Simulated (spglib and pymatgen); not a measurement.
Space group Pnma (No. 62); a = 7.453 Å, b = 4.449 Å, c = 7.947 Å, α = 90.00°, β = 90.00°, γ = 90.00°

```
atom  site  symmetry       x       y       z
----  ----  --------  ------  ------  ------
Li      4c       .m.  0.1569  0.2500  0.5716
Eu      4c       .m.  0.0092  0.2500  0.2038
As      4c       .m.  0.2258  0.7500  0.4039
```

What layers does a cut along (001) meet, and what is the surface unit cell?

Surface mesh 4.449 Å × 7.453 Å, angle 90.0°, area 33.16 Å². The stacking repeats (up to a lateral shift) every 7.947 Å. Layers (atoms within 0.1 Å grouped), per mesh:

```tsv
layer	height (Å)	atoms	gap to next (Å)
1	0.00	Li	0.19
2	0.19	As	0.86
3	1.05	Eu	0.73
4	1.78	Eu	0.86
5	2.64	As	0.19
6	2.84	Li	1.14
7	3.97	Li	0.19
8	4.17	As	0.86
9	5.02	Eu	0.73
10	5.76	Eu	0.86
11	6.61	As	0.19
12	6.81	Li	1.14
```

Coordinates from mp-1095352 of the Materials Project (computed, not measured). Analysis: spglib and pymatgen, 0.01 Å.
